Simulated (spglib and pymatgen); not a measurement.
Ce3(AgSn)4 in Immm

Space group Immm (No. 71); a = 4.7358 Å, b = 7.4228 Å, c = 15.5901 Å, α = β = γ = 90.00°

```
atom  site  symmetry       x       y       z
----  ----  --------  ------  ------  ------
Ce      2d       mmm  0.0000  0.5000  0.0000
Ce      4i       mm2  0.0000  0.0000  0.1297
Ag      8l       m..  0.0000  0.1939  0.3308
Sn      4j       mm2  0.0000  0.5000  0.2154
Sn      4h       m2m  0.5000  0.1946  0.0000
```

Question: Generate every atomic position in the conventional cell.

Answer: 22 atoms, in fractional coordinates:

```
atom       x       y       z
----  ------  ------  ------
Ce    0.0000  0.5000  0.0000
Ce    0.5000  0.0000  0.5000
Ce    0.0000  0.0000  0.1297
Ce    0.0000  0.0000  0.8703
Ce    0.5000  0.5000  0.3703
Ce    0.5000  0.5000  0.6297
Ag    0.0000  0.1939  0.3308
Ag    0.0000  0.1939  0.6692
Ag    0.0000  0.8061  0.3308
Ag    0.0000  0.8061  0.6692
Ag    0.5000  0.3061  0.1692
Ag    0.5000  0.3061  0.8308
Ag    0.5000  0.6939  0.1692
Ag    0.5000  0.6939  0.8308
Sn    0.0000  0.5000  0.2154
Sn    0.0000  0.5000  0.7846
Sn    0.5000  0.0000  0.2846
Sn    0.5000  0.0000  0.7154
Sn    0.0000  0.3054  0.5000
Sn    0.0000  0.6946  0.5000
Sn    0.5000  0.1946  0.0000
Sn    0.5000  0.8054  0.0000
```

Coordinates from mp-542824 of the Materials Project (computed, not measured). (spglib and pymatgen; tolerance 0.01 Å.)
